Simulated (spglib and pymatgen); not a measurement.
Space group Ima2 (No. 46); a = 23.3207 Å, b = 5.6279 Å, c = 5.4939 Å, α = β = γ = 90.00°

```json
[
 {"atom": "Sr", "site": "8c", "symmetry": "1", "x": "0.1535", "y": "0.4798", "z": "0.0005"},
 {"atom": "La", "site": "4a", "symmetry": "..2", "x": "0.0000", "y": "0.0000", "z": "0.4980"},
 {"atom": "Ga", "site": "4b", "symmetry": "m..", "x": "0.7500", "y": "0.0703", "z": "0.0294"},
 {"atom": "Cu", "site": "8c", "symmetry": "1", "x": "0.0773", "y": "0.5015", "z": "0.4972"},
 {"atom": "O", "site": "4b", "symmetry": "m..", "x": "0.7500", "y": "0.1246", "z": "0.3753"},
 {"atom": "O", "site": "8c", "symmetry": "1", "x": "0.5700", "y": "0.2495", "z": "0.2477"},
 {"atom": "O", "site": "8c", "symmetry": "1", "x": "0.0669", "y": "0.2481", "z": "0.2481"},
 {"atom": "O", "site": "8c", "symmetry": "1", "x": "0.1781", "y": "0.4486", "z": "0.4639"}
]
```

Question: Treat the ions as point charges Sr +2, La +3, Ga +3, Cu +2, O -2: what are the Madelung potentials and the lattice sum per formula unit?

Answer: Ewald energy -336.02 eV per Sr2LaGaCu2O7 (-32421 kJ/mol). Potentials: Sr (8c) -19.85 V, La (4a) -26.98 V, Ga (4b) -34.25 V, Cu (8c) -25.66 V, O (4b) 24.43 V, O (8c at 0.570, 0.250, 0.248) 21.61 V, O (8c at 0.067, 0.248, 0.248) 21.55 V, O (8c at 0.178, 0.449, 0.464) 21.20 V (zero of potential: the cell average). This is the point-charge term alone, without repulsion, polarisation or covalency.

Coordinates from mp-541332 of the Materials Project (computed, not measured). Worked out with spglib and pymatgen to 0.01 Å.
